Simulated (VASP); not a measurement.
# LiLuSe2: structure and properties in VASP, part 2 of 4

Wanted: the relaxed cell of LiLuSe2 and its properties. The cell is invented: it takes the structure of a Materials Project entry for LuCuSe2 (space group 156 there), with some of its atoms replaced by other elements, volume scaled by an estimate. It may not be a known or stable phase. Left out of this account: 1 further run (bands with HSE06: it diverged and was aborted).

VASP 6.6.1, plane waves and PAW; the level of theory is named at each step.

Still holding for the runs below: The data set Lu_3 holds the 4f electrons frozen in the core, so no f bands or f moments appear.

So far, gap on the k-mesh (eV): step 2 (rough relaxation of the start cell) 2.23. The relaxed cell has a = 4.003, c = 6.833 Å (conventional setting).

**3. Full relaxation (revTPSS)**

Level of this step: revTPSS, 4f electrons in the core; plane waves and PAW (Lu_3, Se, Li_sv); invented cell (VASP).

Properties are meant for the cell that this level of theory prefers, so cell and atoms are relaxed first (ISIF = 3) until forces and stress are small; EDIFFG sets the threshold.

INCAR

```
SYSTEM = LiLuSe2
PREC = Accurate
ENCUT = 650
EDIFF = 1E-06
NELM = 100
ISMEAR = -1
SIGMA = 0.05
LREAL = .FALSE.
ALGO = Normal
METAGGA = RTPSS
LASPH = .TRUE.
NBANDS = 18
LORBIT = 11
LWAVE = .FALSE.
LCHARG = .FALSE.
KPAR = 2
IBRION = 2
NSW = 60
ISIF = 3
EDIFFG = -0.01
```

POSCAR

```
LiLuSe2
1.0
    4.0028456235      0.0000000013      0.0000000000
   -2.0014233102      3.4665661535      0.0000000000
    0.0000000000      0.0000000000      6.8330694431
Lu Se Li
1 2 1
Direct
    0.0000000000      0.0000000000      0.2071276956
    0.3333333300      0.6666666700      0.9594329582
    0.6666666700      0.3333333300      0.4225027685
    0.6666666700      0.3333333300      0.7917365777
```

KPOINTS

```
Automatic mesh
0
Gamma
8 8 4
0 0 0
```

PAW data sets: Lu_3, Se and Li_sv (PBE family, release 64).

Launch:

```
$ mpirun -np 2 vasp_std
```

Log:

```text
[banner, memory and clock lines left out]
running    2 mpi-ranks, on    1 nodes
 distrk:  each k-point on    1 cores,    2 groups
 distr:  one band on    1 cores,    1 groups

 POSCAR found type information on POSCAR LuSeLi
 POSCAR found :  3 types and       4 ions
 [... a notice as in an earlier step ...]

 LDA part: xc-table for (None), standard interpolation
 POSCAR, INCAR and KPOINTS ok, starting setup
 FFT: planning ... GRIDC
 FFT: planning ... GRID_SOFT
 FFT: planning ... GRID
 WAVECAR not read
 entering main loop
       N       E                     dE             d eps       ncg     rms          rms(c)
DAV:   1     0.225473814953E+03    0.22547E+03   -0.12205E+04  1682   0.172E+03
DAV:   2     0.643798444499E+02   -0.16109E+03   -0.15624E+03  1968   0.627E+02
DAV:   3     0.358343982429E+02   -0.28545E+02   -0.27024E+02  2438   0.191E+02
DAV:   4     0.327061504002E+02   -0.31282E+01   -0.31019E+01  2392   0.547E+01
DAV:   5     0.317195367922E+02   -0.98661E+00   -0.97948E+00  2384   0.198E+01    0.244E+01
DAV:   6     0.303346074466E+02   -0.13849E+01   -0.16700E+01  2078   0.439E+01    0.134E+01
DAV:   7     0.301768174780E+02   -0.15779E+00   -0.19153E+00  2304   0.138E+01    0.514E+00
DAV:   8     0.301396177172E+02   -0.37200E-01   -0.15271E-01  1872   0.314E+00    0.693E-01
DAV:   9     0.301504102272E+02    0.10793E-01   -0.48099E-02  2176   0.201E+00    0.416E-01
DAV:  10     0.301510976619E+02    0.68743E-03   -0.89710E-03  2132   0.864E-01    0.179E-01
DAV:  11     0.301501012057E+02   -0.99646E-03   -0.14906E-03  2030   0.359E-01    0.131E-01
DAV:  12     0.301506984173E+02    0.59721E-03   -0.31494E-03  2008   0.532E-01    0.387E-02
DAV:  13     0.301506907970E+02   -0.76202E-05   -0.64105E-04  1816   0.253E-01    0.180E-02
DAV:  14     0.301506859457E+02   -0.48513E-05   -0.76161E-05  2004   0.678E-02    0.126E-02
DAV:  15     0.301506791499E+02   -0.67959E-05   -0.20443E-05  1704   0.325E-02    0.504E-03
DAV:  16     0.301506792945E+02    0.14465E-06   -0.20567E-06  1760   0.131E-02
   1 F= 0.30150679E+02 E0= 0.30150679E+02  d E =0.301507E+02
 curvature:   0.00 expect dE= 0.000E+00 dE for cont linesearch  0.000E+00
 trial: gam= 0.00000 g(F)=  0.880E-03 g(S)=  0.123E-03 ort = 0.000E+00 (trialstep = 0.100E+01)
 search vector abs. value=  0.100E-02
 bond charge predicted
       N       E                     dE             d eps       ncg     rms          rms(c)
DAV:   1     0.301486142142E+02   -0.20649E-02   -0.14748E-01  1414   0.476E+00    0.144E-01
DAV:   2     0.301497996355E+02    0.11854E-02   -0.80607E-03  1786   0.934E-01    0.586E-02
DAV:   3     0.301497923899E+02   -0.72456E-05   -0.49754E-04  2038   0.198E-01    0.288E-02
DAV:   4     0.301497950415E+02    0.26516E-05   -0.48906E-05  2224   0.101E-01    0.147E-02
DAV:   5     0.301497943403E+02   -0.70119E-06   -0.54414E-06  2024   0.313E-02
   2 F= 0.30149794E+02 E0= 0.30149794E+02  d E =-.884954E-03
[... from here on, the cycles between the ionic steps are left out ...]
   3 F= 0.30148644E+02 E0= 0.30148644E+02  d E =-.203481E-02
   4 F= 0.30148388E+02 E0= 0.30148388E+02  d E =-.229116E-02
   5 F= 0.30147928E+02 E0= 0.30147928E+02  d E =-.275179E-02
   6 F= 0.30147894E+02 E0= 0.30147894E+02  d E =-.278499E-02
   7 F= 0.30147863E+02 E0= 0.30147863E+02  d E =-.281624E-02
   8 F= 0.30147454E+02 E0= 0.30147454E+02  d E =-.409531E-03
   9 F= 0.30147435E+02 E0= 0.30147435E+02  d E =-.428059E-03
  10 F= 0.30147264E+02 E0= 0.30147264E+02  d E =-.170550E-03
  11 F= 0.30147188E+02 E0= 0.30147188E+02  d E =-.246730E-03
  12 F= 0.30147187E+02 E0= 0.30147187E+02  d E =-.247802E-03
  13 F= 0.30147146E+02 E0= 0.30147146E+02  d E =-.416674E-04
  14 F= 0.30147097E+02 E0= 0.30147097E+02  d E =-.898274E-04
 curvature:  -1.45 expect dE=-0.666E-04 dE for cont linesearch -0.193E-06
 trial: gam= 0.63901 g(F)=  0.192E-04 g(S)=  0.266E-04 ort =-0.358E-05 (trialstep = 0.937E+00)
 search vector abs. value=  0.807E-04
 bond charge predicted
       N       E                     dE             d eps       ncg     rms          rms(c)
DAV:   1     0.301470204310E+02   -0.76050E-04   -0.51058E-03  1754   0.101E+00    0.546E-02
DAV:   2     0.301470609593E+02    0.40528E-04   -0.34417E-04  2084   0.160E-01    0.255E-02
DAV:   3     0.301470736135E+02    0.12654E-04   -0.46141E-05  2348   0.727E-02    0.114E-02
DAV:   4     0.301470756564E+02    0.20429E-05   -0.59858E-06  2216   0.342E-02    0.894E-03
DAV:   5     0.301470769568E+02    0.13004E-05   -0.96005E-07  1240   0.154E-02    0.141E-03
DAV:   6     0.301470770156E+02    0.58818E-07   -0.18095E-07   782   0.893E-03
  15 F= 0.30147077E+02 E0= 0.30147077E+02  d E =-.203525E-04
 trial-energy change:   -0.000020  1 .order   -0.000024   -0.000041   -0.000006
 step:   1.1094(harm=  1.1094)  dis= 0.00127  next Energy=    30.147073 (dE=-0.241E-04)
 reached required accuracy - stopping structural energy minimisation
```

The job ended after 18 min (2 MPI ranks of AMD EPYC 9R45, shared host; peak memory 0.65 GiB; 37 min of CPU time).

From OUTCAR (step 3):

```text
  LATTYP: Found a hexagonal cell.
 ALAT       =     4.0028456235
 C/A-ratio  =     1.7070529533

The static configuration has the point symmetry C_3v.

 Found     35 irreducible k-points:

   k-points           NKPTS =     35   k-points in BZ     NKDIM =     35   number of bands    NBANDS=     18

   dimension x,y,z NGX =    36 NGY =   36 NGZ =   60
   dimension x,y,z NGXF=    72 NGYF=   72 NGZF=  120

   ENCUT  =  650.0 eV  47.77 Ry    6.91 a.u.   8.32  8.32 14.20*2*pi/ulx,y,z

   NELECT =      24.0000    total number of electrons

 E-fermi :   2.7539

 k-point     1 :       0.0000    0.0000    0.0000
  band No.  band energies     occupation
    ...
      8       0.0888      2.00000
      9       0.0888      2.00000
     10       1.2966      2.00000
     11       1.6895      2.00000
     12       1.6895      2.00000
     13       5.0507      0.00000
     14       5.1830      0.00000
     15       5.1830      0.00000
     16       5.4147      0.00000
     17       6.9138      0.00000
    ...

 k-point     2 :       0.1250    0.0000    0.0000
  band No.  band energies     occupation
    ...
      8      -0.2813      2.00000
      9       0.1046      2.00000
     10       0.8313      2.00000
     11       1.3825      2.00000
     12       1.4554      2.00000
     13       4.8795      0.00000
     14       5.3651      0.00000
     15       5.4992      0.00000
     16       6.1673      0.00000
     17       6.8590      0.00000
    ...

  Total       -0.0027720     -0.0027720      0.0071830      0.0000000     -0.0000000      0.0000000
  in kB       -0.0468715     -0.0468715      0.1214566      0.0000000     -0.0000000      0.0000000
  external PRESSURE =       0.0092379 kB  Pullay stress =       0.0000000 kB

  energy-cutoff  :      650.00
  volume of cell :       94.75
      direct lattice vectors                 reciprocal lattice vectors
     3.994299361  0.000000003 -0.000000000     0.250356798  0.144543594  0.000000000
    -1.997150177  3.459164872  0.000000000    -0.000000000  0.289087117  0.000000000
     0.000000000 -0.000000000  6.857802155     0.000000000 -0.000000000  0.145819313

 POSITION                                       TOTAL-FORCE (eV/Angst)
 -----------------------------------------------------------------------------------
      1.99715      3.45916      1.42728         0.000000     -0.000000      0.005923
     -0.00000      2.30611      6.59244        -0.000000      0.000000     -0.001282
      1.99715      1.15305      2.90632         0.000000     -0.000000      0.004574
      1.99715      1.15305      5.40101        -0.000000      0.000000     -0.009215
 -----------------------------------------------------------------------------------
    total drift:                               -0.000010      0.000005     -0.007244

  FREE ENERGIE OF THE ION-ELECTRON SYSTEM (eV)
  ---------------------------------------------------
  free  energy   TOTEN  =        30.1470770156 eV

  energy  without entropy=       30.1470770157  energy(sigma->0) =       30.14707702

 total charge
# of ion       s       p       d       tot
------------------------------------------
    1        0.351   6.588   0.926   7.865
    2        1.420   2.518   0.010   3.948
    3        1.426   2.522   0.013   3.961
    4        2.019   0.035   0.000   2.053
--------------------------------------------------
tot          5.215  11.663   0.949  17.827

[... 2 parts as in an earlier step ...]

[... 7 further parts left out ...]
```

Step by step:

```tsv
step	energy less that of the first step (eV)	largest force (eV/Å)	pressure (GPa)	volume (Å³)
1	0.0000	0.1160	-0.08	94.82
2	-0.0009	0.0918	0.00	94.66
3	-0.0020	0.1010	0.14	94.41
4	-0.0023	0.0755	0.43	93.90
5	-0.0028	0.0688	0.27	94.18
6	-0.0028	0.0428	0.33	94.06
7	-0.0028	0.0463	0.32	94.11
8	-0.0032	0.0357	0.19	94.29
9	-0.0032	0.0366	0.17	94.33
10	-0.0034	0.0245	0.09	94.47
11	-0.0035	0.0309	-0.03	94.66
12	-0.0035	0.0305	-0.02	94.64
13	-0.0035	0.0230	0.00	94.65
14	-0.0036	0.0169	0.04	94.67
15	-0.0036	0.0092	0.00	94.75
```

```tsv
conventional cell, symmetrised	before	after	change
a (Å)	4.003	3.994	-0.2 %
b (Å)	4.003	3.994	-0.2 %
c (Å)	6.833	6.858	+0.4 %
volume (Å³/atom)	23.70	23.69	-0.1 %
```

The atoms that moved most (Å, as changes of fractional coordinates times the final cell):

```tsv
atom	dx	dy	dz	length
Li4	0.000	0.000	-0.029	0.029
Se2	0.000	0.000	0.013	0.013
Se3	0.000	0.000	0.009	0.009
Lu1	0.000	0.000	0.007	0.007
```

The relaxed structure:

```cif
data_structure
_symmetry_space_group_name_H-M 'P 1'
_symmetry_Int_Tables_number 1
_cell_length_a 3.9943
_cell_length_b 3.9943
_cell_length_c 6.8578
_cell_angle_alpha 90.000
_cell_angle_beta 90.000
_cell_angle_gamma 120.000
_cell_volume 94.75
loop_
_atom_site_label
_atom_site_type_symbol
_atom_site_fract_x
_atom_site_fract_y
_atom_site_fract_z
_atom_site_occupancy
Lu1 Lu 0.00000 0.00000 0.20813 1
Se2 Se 0.33333 0.66667 0.96131 1
Se3 Se 0.66667 0.33333 0.42380 1
Li4 Li 0.66667 0.33333 0.78757 1
```

This step gave:

| Item | Value |
| --- | --- |
| irreducible k-points | 35 |
| free energy (TOTEN) | 30.15 eV |
| Fermi energy | 2.754 eV |
| pressure | 9.24e-4 GPa |
| conduction bottom at k | 0.5, 0, 0.5 |
| least direct gap at k | 0.5, 0, 0.5 |
| SCF cycles over all ionic steps | 90 |
| gap on the k-mesh | 2.143 eV |
| least direct gap on the k-mesh | 2.965 eV |

It ends with a largest force of 0.009 eV/Å and a pressure of 0.00 GPa.

[end of part 2 of 4]

[Lines on the potential files, build, host, timing and source positions are cut from VASP's logs without a mark.]

[Logs are printed without paths, hosts, clocks, repeated set-up lines and the standing remarks that a program may print on its own settings, such as how far it seeks lower states.]

[Hosts, paths, dates, database ids (printed as entryN), source tags and the programs' standing remarks are cut or masked in the printed files.]

[A measured line is paired with the nearest computed mode of its activity, which favours agreement.]

[In band tables of VASP the shares of atoms and orbitals are scaled to a sum of 1 inside the atoms' spheres.]
